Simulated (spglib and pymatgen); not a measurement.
**NdZnPd structure problem**

A powder of NdZnPd is hexagonal.

Simulated powder pattern, Cu Kα1, λ = 1.54056 Å (kinematic, ideal powder, no thermal factors, no anomalous dispersion; the 18 strongest lines at most, above 1 %, up to 2θ = 90°):

```tsv
2θ (°)	I/Imax (%)
24.05	14
27.84	12
33.10	96
36.02	100
37.11	40
42.30	34
43.78	26
45.73	26
49.24	7.3
51.40	13
56.74	21
60.29	19
64.04	19
67.98	27
71.22	10
76.48	8.2
78.18	9.9
78.39	9.5
```

Problem. Assign Miller indices and find the cell.

Solution. Centring P, a = b = 7.3955 Å, c = 3.9648 Å, α = β = 90.00°, γ = 120.00°. Lines: 24.05° (1 1 -2 0), 27.84° (2 0 -2 0), 33.10° (1 1 -2 1), 36.02° (2 0 -2 1), 37.11° (2 1 -3 0), 42.30° (3 0 -3 0), 43.78° (2 1 -3 1), 45.73° (0002), 49.24° (2 2 -4 0), 51.40° (3 1 -4 0), 56.74° (3 1 -4 1), 60.29° (2 1 -3 2), 64.04° (3 0 -3 2), 67.98° (3 2 -5 1), 71.22° (3 1 -4 2), 76.48° (1 1 -2 3), 78.18° (2 0 -2 3), 78.39° (5 0 -5 1). The structure behind the pattern has space group P-62m (No. 189); the lines alone need not fix it.

Structure: Materials Project mp-1087517, relaxed with DFT. Analysis: spglib and pymatgen, 0.01 Å.
